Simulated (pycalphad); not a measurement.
An equivalent pycalphad script:

```python
from pycalphad import Database, equilibrium, calculate, variables as v
import numpy as np
db = Database('COST507.tdb')
comps = ['CU', 'MG', 'VA']
phases = ['CUMG2', 'FCC_A1', 'HCP_A3', 'LAVES_C15', 'LIQUID']
eq = equilibrium(db, comps, phases, {v.X('MG'): 0.0224, v.T: np.arange(1500, 349, -25), v.P: 101325, v.N: 1}, output=['HM', 'SM'])
```

Computed with pycalphad from the COST 507 light-alloy database (1999), at 1 atm. No gas phase is included, though pure Mg would boil below 1227 °C. The database dates from 1999; later assessments differ in places, in temperatures and in the compounds included. Phase fractions are per mole of atoms. Kinetics are ignored, which matters at the lower temperatures.

Results at three of the temperatures:

```
T = 1450.00 K, P = 101325 Pa, N = 1 mol of atoms
G = -81374 J/mol, H = 44448 J/mol, S = 86.77 J/(mol K)  (SER reference)
chemical potentials (J/mol): Cu -79435, Mg -166017
phase             fraction      x(Cu)      x(Mg)
LIQUID              1.0000     0.9776     0.0224
```

```
T = 1325.00 K, P = 101325 Pa, N = 1 mol of atoms
G = -70709 J/mol, H = 37897 J/mol, S = 81.97 J/(mol K)  (SER reference)
chemical potentials (J/mol): Cu -68915, Mg -148993
phase             fraction      x(Cu)      x(Mg)
LIQUID              0.7997     0.9726     0.0274
FCC_A1              0.2003     0.9975     0.0025
```

```
T = 625.00 K, P = 101325 Pa, N = 1 mol of atoms
G = -25071 J/mol, H = 8024 J/mol, S = 52.95 J/(mol K)  (SER reference)
chemical potentials (J/mol): Cu -24285, Mg -59373
phase             fraction      x(Cu)      x(Mg)
FCC_A1              1.0000     0.9776     0.0224
```

Changes of the phase set, refined by bisection:

```csv
T (°C),phases above,phases below
1058.3,liquid,fcc + liquid
897.3,fcc + liquid,fcc
311.0,fcc,fcc + LAVES_C15
```

Database names, with the compositions (at.%) that they take in these runs: LAVES_C15: Cu 67 Mg 33. FCC_A1 is fcc.
